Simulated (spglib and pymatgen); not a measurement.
A powder of CuAg$_{3}$S$_{2}$ is tetragonal.

Simulated powder pattern, Cu Kα, λ = 1.54184 Å (kinematic, ideal powder, no thermal factors, no anomalous dispersion; the 18 strongest lines at most, above 1 %, up to 2θ = 90°):

```
2θ (°)  I/Imax (%)
------  ----------
20.26           19
23.92           23
25.33           17
31.54           58
32.27           85
35.80           54
36.78           46
37.78          100
38.40           16
39.63           30
41.18           31
42.35           27
44.90           30
52.02           22
55.69           20
58.48           15
67.54           15
68.41           20
```

Task: What lattice and cell parameters give these lines?

Result: Centring I, a = 8.7677 Å, b = 8.7677 Å, c = 11.7728 Å, α = 90.00°, β = 90.00°, γ = 90.00°. Lines: 20.26° (200), 23.92° (121)+(211), 25.33° (202), 31.54° (301), 32.27° (213)+(123), 35.80° (312)+(132), 36.78° (204), 37.78° (231)+(321), 38.40° (303), 39.63° (105), 41.18° (400), 42.35° (224), 44.90° (125)+(215), 52.02° (404), 55.69° (512)+(152), 58.48° (145)+(415), 67.54° (426)+(246), 68.41° (444). The structure behind the pattern has space group I4₁/a, origin choice 1 (No. 88); the lines alone need not fix it.

The structure is the DFT-relaxed one (GGA, GGA+U or r2SCAN) of Materials Project entry mp-644883. Worked out with spglib and pymatgen to 0.01 Å.
